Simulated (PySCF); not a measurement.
BHN, SMILES N=[B] (connectivity only; charge and spin as stated), charge +1, multiplicity 1. Atoms are numbered in the order given.

```xyz
3

B      0.0000     0.0000     0.8155
N      0.0000     0.0000    -0.3834
H      0.0000     0.0000    -1.3933
```
Charge +1, spin multiplicity 1.

Geometry optimised at ωB97X-D3(BJ)/def2-TZVPD. The spin state was assumed, not searched. The isomer is the one that the SMILES or the coordinates give; other isomers of the formula were not compared.

Two levels are set side by side: PBE/pcSseg-2 (PySCF) and B3LYP/pcSseg-2 (PySCF). GIAO shifts against BF3 (¹¹B), NH3 (¹⁵N), TMS (¹H) at the same level; non-relativistic, no solvent, atoms listed together averaged. Differences are taken from unrounded values.

```csv
quantity,B3LYP
δ(¹¹B) of B1 (ppm),1122.0
δ(¹⁵N) of N2 (ppm),-1326.4
δ(¹H) of H3 (ppm),0.28
```

Task: What does PBE give, and how far is it from B3LYP? (The exact figures need the calculation; the answer reports its results.)

Result: 
```
quantity               PBE  PBE minus B3LYP
------------------  ------  ---------------
δ(¹¹B) of B1 (ppm)   817.7           -304.3
δ(¹⁵N) of N2 (ppm)  -917.0            409.3
δ(¹H) of H3 (ppm)     0.70             0.42
```

Rough cost on one machine, each run with all the roots and properties that it gave: B3LYP against PBE within a factor of 2.
